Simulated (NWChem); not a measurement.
System: CH5InS2; SMILES [CH3][In]([SH])[SH]

```xyz
9

In     0.2743     0.0096    -0.0010
C      2.4250     0.0268     0.0019
H      2.8038    -0.5951    -0.8214
H      2.7918    -0.3810     0.9548
H      2.7891     1.0561    -0.1176
S     -1.0917    -1.9816     0.0008
H     -0.0327    -2.8217    -0.0033
S     -1.0410     2.0281     0.0005
H     -2.2208     1.3692     0.0056
```
Atoms are numbered in this order, from 1.

All runs: NWChem. Medium grid unless said otherwise, to which SCAN and Minnesota functionals are sensitive. Structure relaxed at the PBE0/def2-SVP level. Not confirmed as a minimum by frequencies. def2 effective core potentials on In; no spin-orbit coupling. B3LYP is NWChem's, with the RPA form of VWN correlation.

Order these by “dipole (D)”, lowest first: r2SCAN0/def2-SVP; BLYP/def2-SVP; B3LYP/def2-SVP; BHandHLYP/def2-SVP.

BLYP/def2-SVP (2.20), B3LYP/def2-SVP (2.35), BHandHLYP/def2-SVP (2.50), r2SCAN0/def2-SVP (2.59)
